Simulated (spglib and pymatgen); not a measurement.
Mn3SiN4: orthorhombic, a = 6.6102 Å, b = 5.6358 Å, c = 4.4803 Å, α = 90.00°, β = 90.00°, γ = 90.00°.

Problem. Give the spacings of the planes (001) and (3 -1 -2) and the angle between them.

Solution. d(001) = 4.480 Å, d(3 -1 -2) = 1.513 Å, angle between normals 132.5°; both lie in the zone [130].

Problem. Give the spacings of the planes (201) and (3 2 -1) and the angle between them.

Solution. d(201) = 2.660 Å, d(3 2 -1) = 1.619 Å, angle between normals 67.9°; both lie in the zone [-2 5 4].

Problem. Give the spacings of the planes (3 -1 -2) and (3 -2 2) and the angle between them.

Solution. d(3 -1 -2) = 1.513 Å, d(3 -2 2) = 1.372 Å, angle between normals 81.7°; both lie in the zone [-2 -4 -1].

Coordinates from mp-1245396 of the Materials Project (computed, not measured). Analysis: spglib and pymatgen, 0.01 Å.
